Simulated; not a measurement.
# CuGe: relaxing a made-up structure

Starting from a made-up structure for CuGe, the aim is the relaxed cell, its shortest contacts and, where a second run follows, its electronic structure.

Calculated with an electronic-structure code; DFT, PBEsol, plane-wave PAW, files of the set soft_1, scalar-relativistic, ferromagnetic start, cell and ions relaxed at zero pressure; PAW set soft_1.

## 1. Set-up

Symmetry: P2_1/m, No. 11, monoclinic system. The conventional cell has a = 3.050 Å, b = 4.307 Å, c = 4.891 Å, α = 90.00°, β = 96.55°, γ = 90.00°. Nearest to Ge lie 6 Cu at 2.48 to 2.77 Å. Cu has 6 Ge at 2.48 to 2.77 Å and 2 Cu at 2.64 Å nearest. Farther neighbours are not listed.

As a file:

```cif
data_structure
_symmetry_space_group_name_H-M 'P2_1/m'
_symmetry_Int_Tables_number 11
_cell_length_a 3.0500
_cell_length_b 4.3070
_cell_length_c 4.8910
_cell_angle_alpha 90.000
_cell_angle_beta 96.550
_cell_angle_gamma 90.000
_cell_volume 63.83
loop_
_atom_site_label
_atom_site_type_symbol
_atom_site_symmetry_multiplicity
_atom_site_Wyckoff_symbol
_atom_site_fract_x
_atom_site_fract_y
_atom_site_fract_z
_atom_site_occupancy
Ge1 Ge 2 e 0.60050 0.25000 0.27290 1
Cu1 Cu 2 e 0.03960 0.75000 0.15750 1
```

## 2. Relaxation of the guess

The guess takes its coordinates from another compound and its volume from a rule, so the cell and any free coordinates are relaxed together.

input.yaml

```yaml
crystal:
  lattice:
    - [3.05, 0.0, 0.0]
    - [0.0, 4.307, 0.0]
    - [-0.557917473, 0.0, 4.859074922]
  atoms:
    - { symbol: Ge, position: [0.6005, 0.25, 0.2729] }
    - { symbol: Ge, position: [0.3995, 0.75, 0.7271] }
    - { symbol: Cu, position: [0.0396, 0.75, 0.1575], spin: 0.6 }
    - { symbol: Cu, position: [0.9604, 0.25, 0.8425], spin: 0.6 }
magnetization:
  spin_polarized: true
kpoints:
  mp_grid: { grid: [9, 6, 6] }
scf:
  occupations: { method: fermi_dirac, width: 0.05 }
hamiltonian:
  xc: pbesol
  pseudopotentials: { kind: paw, paw: { folder: soft_1 }, xc_functional: pbe }
relax:
  f_tol: 0.015
  max_steps: 70
  cell: {}
output:
  forces: true
  stress: true
```

The run is started by

```bash
$ dft run input.yaml --threads 4 --pin off --max-ram 8192MiB --backend cpu --events-out ev --progress --plain --runs-dir out
```

Numbers of over 12 decimals in the logs are rounded to 6 here.

What it wrote:

```text
Engine: dft, aarch64-unknown-linux-gnu
Pseudopotentials: kind: paw
Pseudopotential: Ge, paw, valence charge 14, recommended cutoff 420 eV (normal), soft_1/Ge.paw
Pseudopotential: Cu, paw, valence charge 19, recommended cutoff 420 eV (normal), soft_1/Cu.paw
Functional definition: PBEsol
  exchange = pbesol_x
  correlation = pbesol_c
Crystal: 4 atoms, lattice volume = 63.831 Å³
Basis set: ecut = 420 eV, 1251 PW (Γ), exchange–correlation on 48×60×72 points (8 copies of the dense FFT grid, shifted against one another)
Bands: 41, of which v1, the nominal top of the filled ones, is band 33 counted from 1 (32 counted from 0)
Symmetry: 4 space group operations
Space group: P21/m (ITA 11), of the structure as read, at distance tolerance 4.0e-5 Å
Magnetic group: BNS 11.50 (UNI 57), of the structure as read, at distance tolerance 4.0e-5 Å
k-points: 112 of 324
Non-local potential: Ge, projectors of the file, l = 0: 2, l = 1: 2, l = 2: 3, l = 3: 1
Non-local potential: Cu, projectors of the file, l = 0: 3, l = 1: 2, l = 2: 3, l = 3: 1
PAW form: soft (Blöchl's): semilocal exchange-correlation on the pseudo side does not see the compensation charge
PAW frozen core: Ge, regenerated for the run's functional, and the local potential with it (the file was generated under x = pbe(κ = 0.804, μ = 0.219515), c = pbe(β = 0.066725))
PAW frozen core: Cu, regenerated for the run's functional, and the local potential with it (the file was generated under x = pbe(κ = 0.804, μ = 0.219515), c = pbe(β = 0.066725))
PAW one-centre angular grid: Ge, 590 points (default); XC on 64 Gauss nodes
PAW one-centre angular grid: Cu, 590 points (default); XC on 64 Gauss nodes
Initial density: superposition of atomic densities (chi_scale 0.1, normalization cell)
Starting moments: Σ|m| = 1.2 μB on 2 of 4 sites
Initial wavefunctions: pseudopotential atomic-orbital guess
Functional: x = pbesol(κ = 0.804, μ = 0.123457), c = pbesol(β = 0.046)
SCF iter   1: F=—  HF=-21686.773878 eV  |F-HF|=—  |Δ(HF+E_count)|=         —  Δρ=1.62e-1 (↑1.62e-1 ↓9.36e-2)  dr2=2.93e1  dr2_m=7.15e-1  M=0.312 μB ∫|m|=0.458 μB  β_m=0.30  ethr=3.10e-3  ⟨swp⟩=5.0  Hψ=30365  notcnv=0  defer=10
preconditioner: auto → Kerker (q_TF=auto, 2.744 Å⁻¹)  [metal: Δε(μ)=0.020 eV  Ē_g=16.693 eV  σ=0.050 eV  W_gap=0.10  n_scr=24 (ndim 8)  ℏωp=32.9 eV  f_vac=0.000  D(μ)=1.97/eV (n_scr^D=12)]
spin=Collinear: Kerker preconditioning applied to the charge; magnetization (m = ρ↑ − ρ↓) channel mixes plain (no charge-response kernel on spin).
SCF iter   2: F=—  HF=-21684.488942 eV  |F-HF|=—  |Δ(HF+E_count)|=    2.28e0  Δρ=6.45e-2 (↑2.04e-2 ↓6.45e-2)  dr2=7.75e-1  dr2_m=8.51e-1  M=0.098 μB ∫|m|=0.151 μB  β_m=0.30  ethr=3.10e-3  ⟨swp⟩=3.1  Hψ=20816  notcnv=0  defer=449
SCF iter   3: F=—  HF=-21683.834331 eV  |F-HF|=—  |Δ(HF+E_count)|=   6.55e-1  Δρ=4.08e-2 (↑4.08e-2 ↓1.68e-2)  dr2=7.08e-1  dr2_m=4.19e-1  M=0.099 μB ∫|m|=0.151 μB  β_m=0.30  ethr=1.17e-3  ⟨swp⟩=2.0  Hψ=19681  notcnv=0  defer=479
SCF iter   4: F=—  HF=-21683.629844 eV  |F-HF|=—  |Δ(HF+E_count)|=   2.04e-1  Δρ=2.37e-2 (↑1.85e-2 ↓2.37e-2)  dr2=1.01e-2  dr2_m=2.56e-1  M=0.066 μB ∫|m|=0.105 μB  β_m=0.30  ethr=1.07e-3  ⟨swp⟩=2.0  Hψ=14557  notcnv=0  defer=475
SCF iter   5: F=—  HF=-21683.706681 eV  |F-HF|=—  |Δ(HF+E_count)|=   7.68e-2  Δρ=3.12e-2 (↑3.38e-3 ↓3.12e-2)  dr2=3.49e-1  dr2_m=1.53e-1  M=0.043 μB ∫|m|=0.073 μB  β_m=0.30  ethr=1.53e-5  ⟨swp⟩=2.1  Hψ=17964  notcnv=0  defer=472
SCF iter   6: F=—  HF=-21683.709312 eV  |F-HF|=—  |Δ(HF+E_count)|=   2.63e-3  Δρ=2.13e-2 (↑3.34e-3 ↓2.13e-2)  dr2=1.47e-1  dr2_m=8.49e-2  M=0.033 μB ∫|m|=0.058 μB  β_m=0.30  ethr=1.53e-5  ⟨swp⟩=2.0  Hψ=15057  notcnv=0  defer=479
Mixer restart at iter 6: flushing history
spin-set hold released at iteration 6 (site moments contracting): the magnetisation degrees of freedom join the quasi-Newton model from the next iteration; the mixer history was flushed
SCF iter   7: F=—  HF=-21683.699705 eV  |F-HF|=—  |Δ(HF+E_count)|=   9.61e-3  Δρ=1.19e-2 (↑6.07e-3 ↓1.19e-2)  dr2=2.10e-2  dr2_m=4.69e-2  M=0.025 μB ∫|m|=0.047 μB  β_m=0.55  ethr=1.53e-5  ⟨swp⟩=2.0  Hψ=17024  notcnv=0  defer=479
SCF iter   8: F=—  HF=-21683.712591 eV  |F-HF|=—  |Δ(HF+E_count)|=   1.29e-2  Δρ=1.08e-2 (↑4.87e-3 ↓1.08e-2)  dr2=1.02e-1  dr2_m=5.29e-3  M=0.007 μB ∫|m|=0.018 μB  β_m=0.45  ethr=1.53e-5  ⟨swp⟩=2.0  Hψ=17507  notcnv=0  defer=479
SCF iter   9: F=—  HF=-21683.691251 eV  |F-HF|=—  |Δ(HF+E_count)|=   2.13e-2  Δρ=2.03e-3 (↑2.03e-3 ↓4.76e-4)  dr2=9.93e-4  dr2_m=5.24e-4  M=0.002 μB ∫|m|=0.008 μB  β_m=0.72  ethr=1.53e-5  ⟨swp⟩=2.0  Hψ=19419  notcnv=0  defer=476
SCF iter  10: F=—  HF=-21683.692906 eV  |F-HF|=—  |Δ(HF+E_count)|=   1.65e-3  Δρ=5.77e-4 (↑5.77e-4 ↓1.56e-4)  dr2=1.40e-4  dr2_m=6.58e-5  M=0.001 μB ∫|m|=0.002 μB  β_m=0.78  ethr=1.50e-6  ⟨swp⟩=2.0  Hψ=14458  notcnv=0  defer=476
SCF iter  11: F=—  HF=-21683.692872 eV  |F-HF|=—  |Δ(HF+E_count)|=   3.39e-5  Δρ=1.66e-4 (↑9.77e-5 ↓1.66e-4)  dr2=1.42e-5  dr2_m=1.29e-6  M=0.000 μB ∫|m|=0.000 μB  β_m=0.65  ethr=2.13e-7  ⟨swp⟩=2.0  Hψ=14314  notcnv=0  defer=476
SCF iter  12: F=—  HF=-21683.692882 eV  |F-HF|=—  |Δ(HF+E_count)|=   9.65e-6  Δρ=6.15e-5 (↑3.50e-5 ↓6.15e-5)  dr2=2.29e-6  dr2_m=1.81e-7  M=-0.000 μB ∫|m|=0.000 μB  β_m=0.79  ethr=2.16e-8  ⟨swp⟩=2.0  Hψ=14314  notcnv=0  defer=476
SCF iter  13: F=—  HF=-21683.692887 eV  |F-HF|=—  |Δ(HF+E_count)|=   5.23e-6  Δρ=1.01e-5 (↑1.01e-5 ↓9.31e-6)  dr2=5.62e-7  dr2_m=8.41e-9  M=-0.000 μB ∫|m|=0.000 μB  β_m=0.89  ethr=3.46e-9  ⟨swp⟩=2.0  Hψ=12238  notcnv=0  defer=476
SCF iter  14: F=—  HF=-21683.692887 eV  |F-HF|=—  |Δ(HF+E_count)|=   9.26e-8  Δρ=3.12e-6 (↑3.12e-6 ↓2.50e-6)  dr2=4.59e-8  dr2_m=2.57e-10  M=0.000 μB ∫|m|=0.000 μB  β_m=0.95  ethr=1.52e-10  ⟨swp⟩=2.2  Hψ=28534  notcnv=0
SCF iter  15: F=-21683.692887 eV  HF=-21683.692887 eV  |F-HF|=9.46e-11  |Δ(HF+E_count)|=   9.59e-9  Δρ=4.32e-7 (↑4.32e-7 ↓3.12e-7)  dr2=2.85e-10  dr2_m=3.61e-11  M=0.000 μB ∫|m|=0.000 μB  ethr=6.96e-11  ⟨swp⟩=3.0  Hψ=20724  notcnv=0
WARN: the starting moments were not kept: the SCF closed with an absolute magnetisation of 7.6e-6 μB, where they sum to 1.2 μB in size (2 sites). That is at most 0.1 of that sum. Measured as dr2_m measures the in/out step, that magnetisation stands 1.2e-11 eV from none, at or under the dr2_threshold of 1.0e-7 eV: it is no larger than a step whose dr2_m would equal this threshold. The system may hold no moment; this S [...]
SCF 1 converged in 15 iterations: F = -21683.692887 eV  dr2 = 2.85e-10
[...]
the starting moments were not kept: the SCF closed with an absolute magnetisation of 5.1e-6 μB, where they sum to 1.2 μB in size (2 sites). That is at most 0.1 of that sum. Measured as dr2_m measures the in/out step, that magnetisation stands 2.8e-12 eV from none, at or under the dr2_threshold of 4.0e-7 eV: it is no larger than a step whose dr2_m would equal this threshold.
SCF 3 converged in 9 iterations: F = -21684.132741 eV  dr2 = 1.46e-7
relax step   3: F+E_penalty+E_count = -21684.13274145 eV  Δ(F+E_penalty+E_count) = -1.489e-1 eV  max|allowed force component| = 2.216e-1 eV/Å  Δτ_max = 0.0766 Å  P = +2.587 GPa  Ω = 56.464 Å³  energy of the carried Pulay correction = +3.203e-3 eV  (9 SCF iters, dr2 threshold 4.00e-7 eV, accepted)
[... from here on, the SCF cycles and remarks between the steps are left out ...]
relax step   4: F+E_penalty+E_count = -21684.19179285 eV  Δ(F+E_penalty+E_count) = -5.905e-2 eV  max|allowed force component| = 1.381e-1 eV/Å  Δτ_max = 0.0425 Å  P = +0.913 GPa  Ω = 57.358 Å³  energy of the carried Pulay correction = +2.793e-3 eV  (9 SCF iters, dr2 threshold 4.00e-7 eV, accepted)
relax step   5: F+E_penalty+E_count = -21684.20295808 eV  Δ(F+E_penalty+E_count) = -1.117e-2 eV  max|allowed force component| = 2.964e-2 eV/Å  Δτ_max = 0.0814 Å  P = +0.086 GPa  Ω = 57.849 Å³  energy of the carried Pulay correction = +2.571e-3 eV  (8 SCF iters, dr2 threshold 4.00e-7 eV, accepted)
relax step   6: F+E_penalty+E_count = -21684.20399674 eV  Δ(F+E_penalty+E_count) = -1.039e-3 eV  max|allowed force component| = 1.053e-2 eV/Å  Δτ_max = 0.0090 Å  P = -0.401 GPa  Ω = 58.040 Å³  energy of the carried Pulay correction = +2.485e-3 eV  (7 SCF iters, dr2 threshold 4.00e-7 eV, accepted)
relax step   7: F+E_penalty+E_count = -21684.20448498 eV  Δ(F+E_penalty+E_count) = -4.882e-4 eV  max|allowed force component| = 1.876e-3 eV/Å  Δτ_max = 0.0038 Å  P = +0.023 GPa  Ω = 57.820 Å³  energy of the carried Pulay correction = +2.584e-3 eV  (7 SCF iters, dr2 threshold 4.00e-7 eV, accepted)
relax step   8: F+E_penalty+E_count = -21684.20448433 eV  Δ(F+E_penalty+E_count) = +6.505e-7 eV  max|allowed force component| = 8.932e-4 eV/Å  Δτ_max = 0.0007 Å  P = -0.014 GPa  Ω = 57.836 Å³  energy of the carried Pulay correction = +2.577e-3 eV  (6 SCF iters, dr2 threshold 9.03e-9 eV, accepted)
relax step   9: F+E_penalty+E_count = -21684.20324875 eV  Δ(F+E_penalty+E_count) = +1.236e-3 eV  max|allowed force component| = 1.052e-3 eV/Å  Δτ_max = 0.0000 Å  P = -0.001 GPa  Ω = 57.836 Å³  stress off target by 8.16e-2 GPa  SCF on the basis re-selected at this cell (its energy is not comparable with the rows above)  (9 SCF iters)
relax step  10: F+E_penalty+E_count = -21684.20327375 eV  Δ(F+E_penalty+E_count) = -2.501e-5 eV  max|allowed force component| = 9.486e-4 eV/Å  Δτ_max = 0.0022 Å  P = +0.013 GPa  Ω = 57.837 Å³  energy of the carried Pulay correction = +6.145e-7 eV  (6 SCF iters, dr2 threshold 1.66e-8 eV, accepted)
iter 1 solved again at ethr=1.91e-8 eV; its pass at ethr=3.10e-3 eV (dr2=1.26e-5 eV) is discarded
SCF iter   1: F=—  HF=-21684.203272 eV  |F-HF|=—  |Δ(HF+E_count)|=         —  Δρ=1.42e-6 (↑1.42e-6 ↓1.42e-6)  dr2=1.28e-9  dr2_m=8.14e-13  M=-0.000 μB ∫|m|=0.000 μB  β_m=0.30  ethr=1.91e-8  ⟨swp⟩=3.0  Hψ=53374  notcnv=0
spin=Collinear: Kerker preconditioning applied to the charge; magnetization (m = ρ↑ − ρ↓) channel mixes plain (no charge-response kernel on spin).
SCF iter   2: F=—  HF=-21684.203273 eV  |F-HF|=—  |Δ(HF+E_count)|=   1.44e-6  Δρ=1.16e-6 (↑1.16e-6 ↓1.16e-6)  dr2=1.04e-9  dr2_m=4.29e-13  M=-0.000 μB ∫|m|=0.000 μB  β_m=0.65  ethr=1.94e-12  ⟨swp⟩=2.4  Hψ=16761  notcnv=0
SCF iter   3: F=—  HF=-21684.203273 eV  |F-HF|=—  |Δ(HF+E_count)|=  6.11e-10  Δρ=1.12e-6 (↑1.12e-6 ↓1.12e-6)  dr2=1.58e-9  dr2_m=2.43e-15  M=0.000 μB ∫|m|=0.000 μB  β_m=0.49  ethr=1.58e-12  ⟨swp⟩=2.0  Hψ=16035  notcnv=0
SCF iter   4: F=-21684.203273 eV  HF=-21684.203273 eV  |F-HF|=1.09e-11  |Δ(HF+E_count)|=  3.71e-10  Δρ=1.45e-7 (↑1.45e-7 ↓1.44e-7)  dr2=2.77e-11  dr2_m=6.41e-15  M=0.000 μB ∫|m|=0.000 μB  ethr=1.00e-12  ⟨swp⟩=2.1  Hψ=29734  notcnv=0
the starting moments were not kept: the SCF closed with an absolute magnetisation of 1.8e-8 μB, where they sum to 1.2 μB in size (2 sites). That is at most 0.1 of that sum. Measured as dr2_m measures the in/out step, that magnetisation stands 2.9e-17 eV from none, at or under the dr2_threshold of 4.0e-11 eV: it is no larger than a step whose dr2_m would equal this threshold.
SCF 11 converged in 4 iterations: F = -21684.203273 eV  dr2 = 2.77e-11
relax step  11: F+E_penalty+E_count = -21684.20327342 eV  Δ(F+E_penalty+E_count) = +3.306e-7 eV  max|allowed force component| = 9.614e-4 eV/Å  Δτ_max = 0.0000 Å  P = +0.013 GPa  Ω = 57.837 Å³  stress off target by 2.13e-2 GPa  SCF on the basis re-selected at this cell (its energy is not comparable with the rows above)  (4 SCF iters)
basis re-selected at this cell: Δ(F+E_penalty+E_count) = +3.306e-7 eV, ΔP = -0.000 GPa vs the last step (what re-selecting the basis moved, of the pressure what is left beyond the Pulay correction that the steps carried, after the strain that the cell walked since its last selection, with what the two solves' SCF thresholds leave and, on support functions, any second-order correction that the steps lacked; it is no m [...]
SCF converged after 4 iterations
Magnetization: 0.0000 μB (33.0000 up, 33.0000 down)
Absolute magnetization: 0.0000 μB (∫|ρ↑−ρ↓|, with the PAW one-centre terms)
Spin contamination: 0.0000 ħ² per cell (⟨S²⟩ above its minimum at these occupations)
Per-site moments (μB) at R_I (Å): [(1.5792045027377764e-9, 1.033907), (1.5792042910704126e-9, 1.033907), (8.761919297027476e-10, 1.033907), (8.761919873180856e-10, 1.033907)]
Free energy (F): -21684.203273 eV
Harris-Foulkes:  -21684.203273 eV  (|F-HF|=1.09e-11)
Internal energy: -21684.195397 eV  (E = F + TS)
E sigma→0 (E₀):  -21684.199335 eV
Entropy (-TS):   -0.007876 eV (-1.969 meV/atom)
Fermi energy:    14.261959 eV
--- Per-component energies (eV) ---
  E_band       = -984.359229
  E_kinetic    = 710.549018
  E_local      = -13609.266695  (includes V_loc(G=0)·N_el)
  E_nonlocal   = 2216.780368
  E_hartree    = 6030.043891
  E_xc         = -281.667276
  E_vxc        = -310.895407  (∫ρ·V_xc dr)
  E_paw        = -7495.996151  (= ΣΔE_a)
  E_vpaw       = -2051.616278  (= ΣTr[D̂ρ^β])
  E_aug_tail   = 0.001982  (compensation charges beyond the density's cutoff)
  E_ewald      = -9256.888816
  E_core_change = 2.248281  (= ΣΔE_core)
  E_smearing   = -0.007876  (= −TS)
  E_closure    = 0.000000  (closes the sum)
  Σ components = -21684.203273   (vs F -21684.203273, Δ=0.00e0)
--- Forces (eV/Å), atoms counted from 1 ---
  atom   1  Ge    -0.00034472     0.00000000     0.00063480
  atom   2  Ge     0.00034472    -0.00000000    -0.00063480
  atom   3  Cu     0.00096135     0.00000000    -0.00060710
  atom   4  Cu    -0.00096135    -0.00000000     0.00060710
  max |Σ_I F_I| component: 1.08e-19 eV/Å
--- Stress (GPa, compression-positive) ---
        0.010867       0.000000       0.007042
        0.000000       0.010997      -0.000000
        0.007042      -0.000000       0.016546
  P = ⅓ Tr σ = 0.0128 GPa (0.128 kbar)
--- Relaxed structure (9 steps of the walk, 9 accepted, 2 SCFs on fresh bases) ---
  F+E_penalty+E_count = -21684.20327342 eV   max|allowed force component| = 9.614e-4 eV/Å   (the final SCF, on the basis selected at the relaxed cell)
  cell:  # Å, volume = 57.8368 Å³
    - [3.057125, 0.0, -0.310090]
    - [0.0, 4.077586, 0.0]
    - [-1.053237, 0.0, 4.746509]
  atoms:
    - { symbol: Ge, position: [0.645515, 0.25, 0.295507] }
    - { symbol: Ge, position: [0.354485, 0.75, 0.704493] }
    - { symbol: Cu, position: [0.081229, 0.75, 0.161507] }
    - { symbol: Cu, position: [0.918771, 0.25, 0.838493] }
```

Elapsed: 88 s, on 4 threads of Arm Neoverse V1, shared host; peak memory 0.68 GiB.

Step by step:

```csv
step,energy less that of the first step (eV),largest force component (eV/Å),pressure (GPa),volume (Å³)
1,0.0000,0.4542,-5.96,63.83
2,-0.2910,0.3134,-0.41,58.51
3,-0.4399,0.2216,2.59,56.46
4,-0.4989,0.1381,0.91,57.36
5,-0.5101,0.0296,0.09,57.85
6,-0.5111,0.0105,-0.40,58.04
7,-0.5116,0.0019,0.02,57.82
8,-0.5116,0.0009,-0.01,57.84
9*,-0.5104,0.0011,0.00,57.84
10,-0.5104,0.0009,0.01,57.84
11*,-0.5104,0.0010,0.01,57.84
```

Relaxation steps marked * repeat the geometry before them on a plane-wave basis chosen anew for their cell, so energy and pressure can jump there.

Forces are held to the 4 operations that the run works with; a distortion that breaks them can't arise in this run.

```csv
cell as run,before,after,change
a (Å),3.050,3.073,+0.7 %
b (Å),4.307,4.078,-5.3 %
c (Å),4.891,4.862,-0.6 %
β (°),96.55,108.30,+12.2 %
volume (Å³/atom),15.96,14.46,-9.4 %
```

The atoms that moved most (Å, as changes of fractional coordinates times the final cell):

```csv
atom,dx,dy,dz,length
Ge1,0.114,0.000,0.093,0.147
Ge2,-0.114,0.000,-0.093,0.147
Cu3,0.123,0.000,0.006,0.123
Cu4,-0.123,0.000,-0.006,0.123
```

The relaxed structure:

```xyz
4
Lattice="3.0571 0.0000 -0.3101 0.0000 4.0776 0.0000 -1.0532 0.0000 4.7465" Properties=species:S:1:pos:R:3 pbc="T T T"
Ge    1.6622    1.0194    1.2025
Ge    0.3417    3.0582    3.2340
Cu    0.0782    3.0582    0.7414
Cu    1.9257    1.0194    3.6950
```

Numbers from this step:

- free energy: -21684.2033 eV
- energy at zero smearing: -21684.1993 eV
- smearing term TS: 0.007876 eV
- Fermi energy: 14.26 eV
- electrons: 66
- symmetry operations: 4
- pressure: 0.01280 GPa

Shortest distances by pair of elements, guess and relaxed (not always the same contact):

```csv
pair,guess (Å),relaxed (Å)
Cu–Ge,2.483,2.506
Cu–Cu,2.643,2.526
Ge–Ge,3.050,3.073
```

The relaxation ends with a largest force component of 9.6e-4 eV/Å and a pressure of 0.01 GPa. The starting moments have collapsed: the run ends non-magnetic.

## 3. Summary of results

```
space group, relaxed : P2_1/m
conventional cell    : a = 3.073, b = 4.078, c = 4.862 Å; α = 90.0°, β = 108.3°, γ = 90.0°
volume per atom      : 14.46 Å³ (guess 15.96)
total moment         : 0.00 μB in the cell of 4 atoms
```

What this shows: CuGe relaxes to P2_1/m with a = 3.073, b = 4.078 and c = 4.862 Å. The guessed volume was 10 % too large. The space group P2_1/m was held in the relaxation, so the end point is a stationary structure within it and may be a saddle against distortions or other arrangements. The moments died out from this one start and weren't seeded again at the relaxed cell. Mesh and cutoff weren't tested. No dispersion term is used, so weakly bound directions may come out too long. Nothing here tests whether the compound is stable against decomposition.

[Logs are printed without paths, hosts, clocks, repeated set-up lines and the standing remarks that a program may print on its own settings, such as how far it seeks lower states.]

[Hosts, paths, dates, database ids (printed as entryN), source tags and the programs' standing remarks are cut or masked in the printed files.]
